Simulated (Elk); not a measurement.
## Converging the basis cutoff: ZrN (I4mm, 2 atoms in the cell)

```xyz
2
Lattice="0.0000 2.2831 2.2831 2.2831 0.0000 2.2831 2.2831 2.2831 0.0000" Properties=species:S:1:pos:R:3 pbc="T T T"
Zr     0.0000     0.0000     0.0500
N      2.2831     2.2831     2.2831
```

Computed with PBE, all-electron FP-LAPW, Elk's shipped species files, default APW+lo basis (Elk).

Base settings: xctype = 20; swidth = 0.00367493 Ha; ngridk = 4 4 4; rmtscf = 0.9; maxscl = 100.

The second cell is the first with its lattice scaled by 0.98.

The mesh stays at the base's, so the ladder's end is converged at best in this setting alone.

Only quantities that move along the ladder and can be compared are tabulated.

The starting cell has typed, rounded lattice constants, without a prior relaxation at this level. Its lattice was rescaled by up to half a per cent. One atom was moved a little off its site on purpose. Values depend on the basis (sphere radii, cutoffs, local orbitals), which need not be converged. Without a gap this mesh is coarse (it stands for a supercell whose shortest vector is 13 Å).

| rgkmax | free energy less the last step's (meV/atom) | energy of the compressed cell less the first (meV/atom) |
|---|---|---|
| 4.14 | 3841.32 | 135.72 |
| 4.43 | 2800.09 | -107.59 |
| 4.7 | 2054.06 | 79.34 |
| 4.95 | 1455.27 | -48.96 |
| 5.19 | 1071.57 | 88.08 |
| 5.42 | 832.95 | 0.97 |
| 5.86 | 407.30 | 67.44 |
| 6.26 | 216.52 | 101.24 |
| 6.64 | 122.70 | 72.12 |
| 7.34 | 37.69 | 69.43 |
| 7.67 | 21.27 | 70.05 |
| 8.13 | 8.66 | 70.80 |
| 8.57 | 2.80 | 71.97 |
| 9.26 | 0.00 | 72.74 |

Coarsest rgkmax that holds the energy of the compressed cell less the first within 1 meV/atom: not settled: the last two steps still differ by 0.77 meV/atom, over half the tolerance, so the ladder does not show it.

Coarsest rgkmax that holds the free energy within 5 meV/atom: not settled: the last two steps still differ by 2.8 meV/atom, over half the tolerance, so the ladder does not show it.
